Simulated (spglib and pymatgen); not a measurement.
TlHg is taken in the cubic space group Pm-3m (No. 221), the CsCl type structure, Pearson symbol cP2. Conventional cell: a = b = c = 3.845 Å, α = β = γ = 90.00°. Tl on 1b sees 8 Hg at 3.330 Å and 6 Tl at 3.845 Å. Hg on 1a is coordinated by 8 Tl at 3.330 Å (cubic). (Neighbours: up to the widest gap in distance over summed covalent radii, below 1.35, at either atom.)

Problem. Compute the powder pattern for Fe Kα radiation (λ = 1.93735 Å).

Solution. Simulated powder pattern, Fe Kα, λ = 1.93735 Å (kinematic, ideal powder, no thermal factors, no anomalous dispersion; the 30 strongest lines at most, above 1 %, up to 2θ = 90°):

```
2θ (°)  d (Å)  I/Imax (%)    hkl
------  -----  ----------  -----
41.75   2.719         100  (110)
60.52   1.922          18  (200)
76.22   1.570          39  (211)
```

Coordinates from mp-11473 of the Materials Project (computed, not measured). By spglib and pymatgen, symprec 0.01 Å.
